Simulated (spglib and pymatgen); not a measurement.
This cell was written in a non-standard basis with a shifted origin.

```
Ca5(GaN2)2
1.0
    0.00000   -11.13784     0.00000
    2.42747    -5.56892   -14.30456
    0.00000   -11.13784    14.30456
Ca Ga N
10 4 8
Direct
  0.78679   0.58165   0.83196
  0.78679   0.58165   0.33196
  0.43440   0.58165   0.41210
  0.99880   0.58165   0.50484
  0.22902   0.58165   0.00484
  0.13918   0.58165   0.25182
  0.59468   0.58165   0.75182
  0.57478   0.58165   0.15908
  0.34456   0.58165   0.65908
  0.97890   0.58165   0.91210
  0.88573   0.58165   0.14021
  0.50223   0.58165   0.02371
  0.68785   0.58165   0.52371
  0.07135   0.58165   0.64021
  0.02367   0.58165   0.17442
  0.67345   0.58165   0.25070
  0.90013   0.58165   0.41322
  0.51093   0.58165   0.91322
  0.70859   0.58165   0.98950
  0.86499   0.58165   0.67442
  0.06265   0.58165   0.75070
  0.54991   0.58165   0.48950
```

Q: Find the space group, the conventional cell and the occupied Wyckoff positions.

A: Orthorhombic, point group mmm, Pearson symbol oS44; the primitive cell holds 22 atoms. Sites, in one of the equivalent choices of origin:

Space group Cmce (No. 64); a = 4.855 Å, b = 11.138 Å, c = 14.305 Å, α = β = γ = 90.00°

```csv
atom,site,symmetry,x,y,z
Ca,8f,m..,0.0000,0.3849,0.3271
Ca,4b,2/m..,0.5000,0.5000,0.5000
Ca,8f,m..,0.0000,0.2278,0.0801
Ga,8f,m..,0.0000,0.0928,0.3083
N,8f,m..,0.0000,0.4207,0.1575
N,8f,m..,0.0000,0.1946,0.4187
```

Structure: Materials Project mp-28489, relaxed with DFT. (spglib and pymatgen; tolerance 0.01 Å.)
